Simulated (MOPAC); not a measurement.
A run for MOPAC: PM7 on SiGe, 2S+1 = 3, a spin state set in the input, which need not be the lowest, a point of a bond scan (R = 2.268 Å).

```
PM7 1SCF PRECISE CHARGE=0 UHF MS=1 THREADS=1
GeSi

Si     0.00000000 1     0.00000000 1     0.00000000 1
Ge     0.00000000 1     0.00000000 1     2.26793500 1
```

Output:

```
*******************************************************************************
 **                                                                           **
 **                              MOPAC v23.2.5                                **
 **                                                                           **
 *******************************************************************************
 ** MOPAC's Digital Object Identifier: https://doi.org/10.5281/zenodo.6511958 **
 **                                                                           **
 ** Please cite the open-source release paper for use of this MOPAC version:  **
 ** J. E. Moussa and J. J. P. Stewart (2026)                                  **
 ** MOPAC: An open-source semiempirical molecular orbital program             **
 ** J. Open Source Softw., 11(119), 8025, https://doi.org/10.21105/joss.08025 **
 *******************************************************************************

                              PM7 CALCULATION RESULTS

 *******************************************************************************
 *  PM7        - The PM7 Hamiltonian to be used
 *  UHF        - UNRESTRICTED HARTREE-FOCK CALCULATION
 *
 *
 *
 *                 CHARGE ON SYSTEM = 0
 *
 *
 *
 *  MS=        - IN MECI, MAGNETIC COMPONENT OF SPIN =  1.0
 *  PRECISE    - TIGHTER CRITERIA TO BE USED
 *  1SCF       - DO 1 SCF AND THEN STOP
 *  THREADS=1  - MULTI-THREADING NOT USED
 *  T=         - A TIME OF 172800.0 SECONDS REQUESTED
 *  DUMP=N     - RESTART FILE WRITTEN EVERY 7200.0 SECONDS REQUESTED
 *******************************************************************************
PM7 1SCF PRECISE CHARGE=0 UHF MS=1 THREADS=1
 GeSi

   ATOM   CHEMICAL          X               Y               Z
  NUMBER   SYMBOL      (ANGSTROMS)     (ANGSTROMS)     (ANGSTROMS)

     1      Si          0.00000000  *   0.00000000  *   0.00000000  *
     2      Ge          0.00000000  *   0.00000000  *   2.26793500  *



          CARTESIAN COORDINATES

    NO.       ATOM           X           Y           Z

     1        Si          0.0000      0.0000      0.0000
     2        Ge          0.0000      0.0000      2.2679

 General Reference for PM7:
 "Optimization of Parameters for Semiempirical Methods VI: More Modifications to the
 NDDO Approximations and Re-optimization of Parameters", J. J. P. Stewart, J. Mol. Mod., 1:32, 19 (2013)
 https://link.springer.com/article/10.1007/s00894-012-1667-x

           Empirical Formula: Si Ge  =     2 atoms



      MOLECULAR POINT GROUP   :   C*v


          UHF CALCULATION, NO. OF ALPHA ELECTRONS =    5
                           NO. OF BETA  ELECTRONS =    3

 -------------------------------------------------------------------------------
 PM7 1SCF PRECISE CHARGE=0 UHF MS=1 THREADS=1
 GeSi



     1SCF WAS SPECIFIED, SO BFGS WAS NOT USED
     SCF FIELD WAS ACHIEVED


                              PM7 CALCULATION
                                                       MOPAC v23.2.5 Linux




          FINAL HEAT OF FORMATION =        157.16007 KCAL/MOL =     657.55772 KJ/MOL


          COSMO AREA              =        110.23 SQUARE ANGSTROMS
          COSMO VOLUME            =        102.70 CUBIC ANGSTROMS

          IONIZATION POTENTIAL    =          6.575597 EV
          ALPHA SOMO LUMO (EV)    =         -6.576 -1.205
          BETA  SOMO LUMO (EV)    =         -8.436 -1.547
          NO. OF ALPHA ELECTRONS  =          5
          NO. OF BETA  ELECTRONS  =          3
          MOLECULAR WEIGHT        =        100.6755         POINT GROUP:  C*v

          MOLECULAR DIMENSIONS (Angstroms)

            Atom       Atom       Distance
           Ge     2   Si     1     2.26794
           Ge     2   Si     1     0.00000
           Si     1   Ge     2     0.00000


          SCF CALCULATIONS        =          1





   ATOM   CHEMICAL          X               Y               Z
  NUMBER   SYMBOL      (ANGSTROMS)     (ANGSTROMS)     (ANGSTROMS)

     1      Si          0.00000000  *   0.00000000  *   0.00000000  *
     2      Ge          0.00000000  *   0.00000000  *   2.26793500  *

                             CARTESIAN COORDINATES

   1   Si        0.000000000     0.000000000     0.000000000
   2   Ge        0.000000000     0.000000000     2.267935000


           Empirical Formula: Si Ge  =     2 atoms



      MOLECULAR POINT GROUP   :   C*v


          ALPHA EIGENVALUES
 -16.15026  -9.60824  -9.50552  -8.95435  -6.57560  -1.20462  -0.75272   2.20447
  18.76667  18.87473  18.95126  19.05281  19.42126


           BETA EIGENVALUES
 -15.48568  -9.38272  -8.43597  -1.54701  -0.48222  -0.22999  -0.01907   2.91384
  19.09501  19.23856  19.28202  19.30418  19.54027


              NET ATOMIC CHARGES AND DIPOLE CONTRIBUTIONS

  ATOM NO.   TYPE          CHARGE      No. of ELECS.   s-Pop       p-Pop       d-Pop
    1         Si          -0.120454        4.1205     0.81770     3.25731     0.04545
    2         Ge           0.120454        3.8795     1.76367     2.11587
 DIPOLE           X         Y         Z       TOTAL
 POINT-CHG.     0.000     0.000     1.312     1.312
 HYBRID         0.000     0.000    -5.019     5.019
 SUM            0.000     0.000    -3.707     3.707


          ATOMIC ORBITAL ELECTRON POPULATIONS

     Atom    s        px        py        pz      x^2-y^2     xz        z^2       yz        xy
    1 Si   0.81770   1.98409   0.97476   0.29845   0.00012   0.00433   0.04096   0.00004   0.00000
    2 Ge   1.76367   1.01157   0.02520   1.07910


                    (SZ)    =    1.000000
                    (S**2)  =    2.008922


          ATOMIC ORBITAL SPIN POPULATIONS

    Atom   Total    s     px     py     pz   x^2-y^2  xz     z^2    yz     xy
         Atomic
    1 Si  1.0160  0.068  0.016  0.975 -0.046  0.000  0.004 -0.001  0.000 -0.000
    2 Ge  0.9840  0.010  0.980  0.025 -0.031

 **********************
 *                    *
 * JOB ENDED NORMALLY *
 *                    *
 **********************




 == MOPAC DONE ==
```

The run finished.

Cost: about 0.020 core-seconds (a rough figure).
